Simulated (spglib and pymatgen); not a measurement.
An unreduced description of a crystal follows.

```
CELL_PARAMETERS angstrom
      0.00000     9.17274    -8.47556
      0.00000     9.17274     0.00000
     13.40637    -9.17274    -8.47556
ATOMIC_POSITIONS crystal
  Br 0.73473 0.05010 0.10609
  Br 0.44714 0.91766 0.39125
  Br 0.74483 0.56563 0.13172
  Br 0.60372 0.60450 0.73467
  Br 0.25636 0.74292 0.32054
  Br 0.64075 0.53219 0.49420
  Br 0.93844 0.18016 0.23467
  Br 0.32099 0.87758 0.01983
  Br 0.11406 0.38522 0.82054
  Br 0.78186 0.08294 0.89125
  Br 0.44714 0.32804 0.39125
  Br 0.60372 0.01488 0.73467
  Br 0.27152 0.71260 0.80538
  Br 0.06459 0.22024 0.60609
  Br 0.65085 0.04772 0.51983
  Br 0.93844 0.76978 0.23467
  Br 0.00323 0.80723 0.63172
  Br 0.12922 0.35490 0.30538
  Br 0.78186 0.49332 0.89125
  Br 0.38235 0.29059 0.99420
  K  0.07279 0.34511 0.98527
  K  0.96817 0.44195 0.48527
  K  0.31279 0.26049 0.64065
  K  0.41741 0.65587 0.14065
  K  0.07279 0.83733 0.98527
  K  0.96817 0.94973 0.48527
  K  0.41741 0.14809 0.14065
  K  0.31279 0.75271 0.64065
  Nd 0.77781 0.70779 0.30686
  Nd 0.60777 0.39003 0.31906
  Nd 0.61997 0.36563 0.80686
  Nd 0.76561 0.73219 0.81906
```

Reduce this cell to its standard setting and name the space group.

Orthorhombic, point group mmm, Pearson symbol oP32; the primitive cell holds 32 atoms. Sites, in one of the equivalent choices of origin:

Space group Pnma (No. 62); a = 13.4064 Å, b = 9.1727 Å, c = 8.4756 Å, α = β = γ = 90.00°

```tsv
atom	site	symmetry	x	y	z
K	8d	1	0.1723	0.0039	0.9477
Nd	4c	.m.	0.0061	0.2500	0.4211
Br	4c	.m.	0.1812	0.2500	0.6292
Br	8d	1	0.0783	0.5448	0.3326
Br	4c	.m.	0.0076	0.2500	0.0712
Br	4c	.m.	0.2931	0.2500	0.1649
```

Structure: Materials Project mp-1211863, relaxed with DFT. (spglib and pymatgen; tolerance 0.01 Å.)
